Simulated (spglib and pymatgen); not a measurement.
```yaml
crystal:
  lattice:
    - [6.05032, 0.00000, 0.00000]
    - [0.00000, 6.05032, 0.00000]
    - [0.00000, 0.00000, 6.05032]
  atoms:
    - { symbol: Rh, position: [0.00000, 0.50000, 0.50000] }
    - { symbol: Rh, position: [0.50000, 0.50000, 0.00000] }
    - { symbol: Rh, position: [0.50000, 0.00000, 0.50000] }
    - { symbol: Rh, position: [0.00000, 0.00000, 0.00000] }
    - { symbol: Se, position: [0.37727, 0.12273, 0.87727] }
    - { symbol: Se, position: [0.62273, 0.87727, 0.12273] }
    - { symbol: Se, position: [0.12273, 0.87727, 0.37727] }
    - { symbol: Se, position: [0.87727, 0.12273, 0.62273] }
    - { symbol: Se, position: [0.87727, 0.37727, 0.12273] }
    - { symbol: Se, position: [0.12273, 0.62273, 0.87727] }
    - { symbol: Se, position: [0.62273, 0.62273, 0.62273] }
    - { symbol: Se, position: [0.37727, 0.37727, 0.37727] }
```

Task: Compute the reciprocal basis b1, b2, b3 (a_i·b_j = 2π δ_ij).

Result: rows in 1/Å:
```
1.0385  0.0000  0.0000
0.0000  1.0385  0.0000
0.0000  0.0000  1.0385
```

Zone volume 1.120 Å⁻³.

Task: How many irreducible k-points remain of a Γ-centred 6×6×6 mesh, with time reversal?

Result: 24 of 216.

Task: Give a standard band path and its points in this reciprocal basis.

Result: One answer among several that fit: the path of Hinuma et al. (seekpath, lattice type cP1): Γ–X, X–M, M–Γ, Γ–R, R–X, R–M, M–X_1.

```tsv
point	k1	k2	k3
Γ	0.0000	0.0000	0.0000
X	0.0000	0.5000	0.0000
M	0.5000	0.5000	0.0000
R	0.5000	0.5000	0.5000
X_1	0.5000	0.0000	0.0000
```

The structure is the DFT-relaxed one (GGA, GGA+U or r2SCAN) of Materials Project entry mp-983. By spglib and pymatgen, symprec 0.01 Å.
